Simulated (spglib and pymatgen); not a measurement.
**TmZnPd in P-62m**

Space group P-62m (No. 189); a = 7.151 Å, b = 7.151 Å, c = 3.821 Å, α = 90.00°, β = 90.00°, γ = 120.00°

| atom | site | symmetry | x | y | z |
|---|---|---|---|---|---|
| Tm | 3f | m2m | 0.0000 | 0.5962 | 0.0000 |
| Zn | 3g | m2m | 0.7479 | 0.7479 | 0.5000 |
| Pd | 1a | -62m | 0.0000 | 0.0000 | 0.0000 |
| Pd | 2d | -6.. | 0.3333 | 0.6667 | 0.5000 |

In the conventional cell, repeated periodically, the Pd atom at (0.3333, 0.6667, 0.5000) of the first cell is replaced by Sc; no atom relaxes.

Problem. Give the symmetry of the changed crystal and its independent sites.

Solution. Hexagonal, point group -6 (order 6, from 12), Pearson symbol hP9. Geometry alone; nothing is said of energy. Sites in one of the equivalent settings:

Space group P-6 (No. 174); a = b = 7.1515 Å, c = 3.8207 Å, α = β = 90.00°, γ = 120.00°

```
atom  site  symmetry       x       y       z
----  ----  --------  ------  ------  ------
Tm      3j       m..  0.0000  0.5962  0.0000
Zn      3k       m..  0.7479  0.7479  0.5000
Pd      1a      -6..  0.0000  0.0000  0.0000
Pd      1f      -6..  0.6667  0.3333  0.5000
Sc      1d      -6..  0.3333  0.6667  0.5000
```

Coordinates from mp-1079471 of the Materials Project (computed, not measured). (spglib and pymatgen; tolerance 0.01 Å.)
